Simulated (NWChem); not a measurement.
A series in which one site is exchanged, each optimised at B3LYP/6-31G* with NWChem, gas phase unless a solvent is named. Pople sets run with spherical d functions. This build's default masses of Se (78.918 u) and Br (79.917 u) are each other's, which moves their modes by up to 0.6 %.

A: C#CC(Cl)=C=CCl (C₅H₂Cl₂; site = Cl)
B: C(F)=C=C(C#C)Cl (C5H2ClF; site = F)
C: C#CC(Cl)=C=C (C5H3Cl; site = H)
D: C#CC(Cl)=C=CBr (C5H2BrCl; site = Br)

```
quantity                                                        A     B    C     D
-----------------------------------------------------------  ----  ----  ---  ----
orbital gap (eV), B3LYP/6-31G*                               5.30  5.50    …  5.02
highest harmonic frequency (cm⁻¹), B3LYP/6-31G*              3494  3494    …  3494
vertical ionisation energy, ΔSCF, CAM-B3LYP/def2-SVP (eV)    9.39  9.60    …  9.31
SMD solvation free energy in water, B3LYP/6-31G* (kcal/mol)   0.1   0.8  0.1  -0.4
```

Q: Some entries are withheld; supply them.

A: 
- orbital gap (eV), B3LYP/6-31G*, C: 5.42
- highest harmonic frequency (cm⁻¹), B3LYP/6-31G*, C: 3496
- vertical ionisation energy, ΔSCF, CAM-B3LYP/def2-SVP (eV), C: 9.09
